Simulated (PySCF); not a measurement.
Gas-phase reaction: 3 C3H8 + C3H6 (cyclic) ⇌ 3 C4H10 (isobutane)

Energies from PySCF (xtb for GFN2), thermal terms from the rigid-rotor harmonic-oscillator model, ideal gas at 1 bar. 'Table' is the NASA 1993 thermochemical table (part measured, part estimated). † marks an energy on the PBE0/def2-TZVP geometry and frequencies; other levels use their own. All species are closed-shell singlets. B3LYP is the form with VWN-RPA correlation. The harmonic model lacks anharmonicity and excited electronic states, which grow with temperature; levels with a mode under 35 cm⁻¹ are left out. Internal rotation in C3H8, C4H10 (isobutane) is treated as a harmonic vibration of one conformer, which makes the entropy rough.

log10 K (1 bar standard state):

```json
[
 {"T (K)": "500", "table": "6.7", "B3LYP/def2-TZVP†": "2.9", "BLYP/def2-TZVP†": "1.8", "GFN2-xTB": "5.3"},
 {"T (K)": "600", "table": "4.3", "B3LYP/def2-TZVP†": "1.1", "BLYP/def2-TZVP†": "0.1", "GFN2-xTB": "3.1"},
 {"T (K)": "800", "table": "1.2", "B3LYP/def2-TZVP†": "-1.2", "BLYP/def2-TZVP†": "-1.9", "GFN2-xTB": "0.4"},
 {"T (K)": "2000", "table": "-3.9", "B3LYP/def2-TZVP†": "-4.9", "BLYP/def2-TZVP†": "-5.2", "GFN2-xTB": "-4.1"},
 {"T (K)": "2500", "table": "-4.5", "B3LYP/def2-TZVP†": "-5.3", "BLYP/def2-TZVP†": "-5.5", "GFN2-xTB": "-4.7"}
]
```
Ten kJ in ΔG° is worth 1.04 decades in K at 500 K and 0.21 at 2500 K.
